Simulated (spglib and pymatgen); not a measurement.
A powder of RbNiF$_{3}$ is hexagonal.

Simulated powder pattern, Cu Kα, λ = 1.54184 Å (kinematic, ideal powder, no thermal factors, no anomalous dispersion; the 18 strongest lines at most, above 1 %, up to 2θ = 90°):

```json
[
 {"2θ (°)": "25.72", "I/Imax (%)": "19"},
 {"2θ (°)": "30.66", "I/Imax (%)": "100"},
 {"2θ (°)": "30.68", "I/Imax (%)": "66"},
 {"2θ (°)": "36.14", "I/Imax (%)": "11"},
 {"2θ (°)": "37.79", "I/Imax (%)": "10"},
 {"2θ (°)": "40.44", "I/Imax (%)": "30"},
 {"2θ (°)": "43.92", "I/Imax (%)": "52"},
 {"2θ (°)": "48.10", "I/Imax (%)": "14"},
 {"2θ (°)": "48.12", "I/Imax (%)": "9.0"},
 {"2θ (°)": "54.50", "I/Imax (%)": "19"},
 {"2θ (°)": "54.51", "I/Imax (%)": "26"},
 {"2θ (°)": "58.15", "I/Imax (%)": "8.8"},
 {"2θ (°)": "63.84", "I/Imax (%)": "26"},
 {"2θ (°)": "63.88", "I/Imax (%)": "7.8"},
 {"2θ (°)": "67.17", "I/Imax (%)": "8.2"},
 {"2θ (°)": "70.06", "I/Imax (%)": "8.3"},
 {"2θ (°)": "72.49", "I/Imax (%)": "11"},
 {"2θ (°)": "88.77", "I/Imax (%)": "10"}
]
```

### Question
Assign Miller indices and find the cell.

### Answer
Centring P, a = b = 5.8322 Å, c = 14.2734 Å, α = β = 90.00°, γ = 120.00°. Lines: 25.72° (1 0 -1 3), 30.66° (1 1 -2 0), 30.68° (1 0 -1 4), 36.14° (1 0 -1 5), 37.79° (2 0 -2 2), 40.44° (2 0 -2 3), 43.92° (2 0 -2 4), 48.10° (2 0 -2 5), 48.12° (1 0 -1 7), 54.50° (3 0 -3 0), 54.51° (2 1 -3 4), 58.15° (2 0 -2 7), 63.84° (2 2 -4 0), 63.88° (2 0 -2 8), 67.17° (2 1 -3 7), 70.06° (2 0 -2 9), 72.49° (3 1 -4 4), 88.77° (4 1 -5 0). The structure behind the pattern has space group P6₃/mmc (No. 194); the lines alone need not fix it.

The structure is the DFT-relaxed one (GGA, GGA+U or r2SCAN) of Materials Project entry mp-556488. By spglib and pymatgen, symprec 0.01 Å.
